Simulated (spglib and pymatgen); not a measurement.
```cif
data_Ce2O2S
_chemical_formula_sum 'Ce2 S1 O2'
_space_group_name_H-M_alt 'P-3m1'
_space_group_IT_number 164
_space_group_name_Hall '-P 3 2"'
_cell_length_a 3.97926
_cell_length_b 3.97926
_cell_length_c 6.87463
_cell_angle_alpha 90.000
_cell_angle_beta 90.000
_cell_angle_gamma 120.000
loop_
_atom_site_label
_atom_site_type_symbol
_atom_site_symmetry_multiplicity
_atom_site_Wyckoff_symbol
_atom_site_fract_x
_atom_site_fract_y
_atom_site_fract_z
_atom_site_occupancy
Ce1 Ce 2 d 0.33333 0.66667 0.27980 1
S1 S 1 a 0.00000 0.00000 0.00000 1
O1 O 2 d 0.66667 0.33333 0.37334 1
```

Q: Compute the powder pattern for neutron radiation (λ = 1.5401 Å).

A: Simulated powder pattern, neutron, λ = 1.5401 Å (kinematic, ideal powder, no thermal factors, coherent scattering alone; the 30 strongest lines at most, above 1 %, up to 2θ = 90°):

| 2θ (°) | I/Imax (%) | hkl |
|---|---|---|
| 12.86 | 32 | (0001) |
| 25.82 | 30 | (1 0 -1 0) |
| 25.89 | 6.6 | (0002) |
| 28.95 | 49 | (0 1 -1 1)+(1 0 -1 1) |
| 36.89 | 52 | (0 1 -1 2)+(1 0 -1 2) |
| 39.27 | 20 | (0003) |
| 45.54 | 100 | (1 1 -2 0) |
| 47.52 | 16 | (1 1 -2 1) |
| 47.60 | 67 | (0 1 -1 3)+(1 0 -1 3) |
| 53.09 | 8.1 | (2 0 -2 0) |
| 53.13 | 11 | (1 1 -2 2) |
| 54.87 | 16 | (2 0 -2 1)+(0 2 -2 1) |
| 59.99 | 23 | (2 0 -2 2)+(0 2 -2 2) |
| 60.09 | 12 | (0 1 -1 4)+(1 0 -1 4) |
| 61.67 | 57 | (1 1 -2 3) |
| 67.99 | 39 | (2 0 -2 3)+(0 2 -2 3) |
| 72.48 | 10 | (2 1 -3 0) |
| 73.99 | 20 | (1 2 -3 1)+(2 1 -3 1) |
| 74.17 | 27 | (0 1 -1 5)+(1 0 -1 5) |
| 78.43 | 32 | (1 2 -3 2)+(2 1 -3 2) |
| 78.52 | 8.3 | (2 0 -2 4)+(0 2 -2 4) |
| 84.19 | 41 | (3 0 -3 0) |
| 85.63 | 7.0 | (3 0 -3 1)+(0 3 -3 1) |
| 85.69 | 59 | (1 2 -3 3)+(2 1 -3 3) |
| 85.81 | 1.1 | (1 1 -2 5) |
| 89.95 | 5.5 | (3 0 -3 2)+(0 3 -3 2) |

The structure is the DFT-relaxed one (GGA, GGA+U or r2SCAN) of Materials Project entry mp-3972. (spglib and pymatgen; tolerance 0.01 Å.)
